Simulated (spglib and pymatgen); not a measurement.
```cif
data_H8La8O8
_chemical_formula_sum 'La8 H8 O8'
_space_group_name_H-M_alt 'P4/nmm :1'
_space_group_IT_number 129
_space_group_name_Hall 'P 4ab 2ab -1ab'
_cell_length_a 8.06371
_cell_length_b 8.06371
_cell_length_c 5.70345
_cell_angle_alpha 90.000
_cell_angle_beta 90.000
_cell_angle_gamma 90.000
loop_
_space_group_symop_operation_xyz
  'x, y, z'
  '-y+1/2, x+1/2, z'
  '-x, -y, z'
  'y+1/2, -x+1/2, z'
  'x+1/2, -y+1/2, -z'
  '-y, -x, -z'
  '-x+1/2, y+1/2, -z'
  'y, x, -z'
  '-x+1/2, -y+1/2, -z'
  'y, -x, -z'
  'x+1/2, y+1/2, -z'
  '-y, x, -z'
  '-x, y, z'
  'y+1/2, x+1/2, z'
  'x, -y, z'
  '-y+1/2, -x+1/2, z'
loop_
_atom_site_label
_atom_site_type_symbol
_atom_site_symmetry_multiplicity
_atom_site_Wyckoff_symbol
_atom_site_fract_x
_atom_site_fract_y
_atom_site_fract_z
_atom_site_occupancy
La1 La 4 e 0.25000 0.25000 0.50000 1
La2 La 2 c 0.50000 0.00000 0.05753 1
La3 La 2 a 0.00000 0.00000 0.00000 1
H1 H 8 i 0.00000 0.26914 0.24343 1
O1 O 8 i 0.23610 0.00000 0.25860 1
```

**Question.** Decompose the zone-centre vibrations into irreducible representations and say which are IR or Raman active.

**Answer.** Point group 4/mmm, 24 atoms in the primitive cell, 72 modes. Γ = 5A1g + 2A2g + 5B1g + 2B2g + 8Eg + 3A1u + 8A2u + 4B1u + 5B2u + 11Eu. Acoustic: A2u + Eu. IR active: 7A2u + 10Eu. Raman active: 5A1g + 5B1g + 2B2g + 8Eg. Silent: 2A2g + 3A1u + 4B1u + 5B2u. (Labels as in phonopy's character tables, standard setting.)

The structure is the DFT-relaxed one (GGA, GGA+U or r2SCAN) of Materials Project entry mp-28255. Worked out with spglib and pymatgen to 0.01 Å.
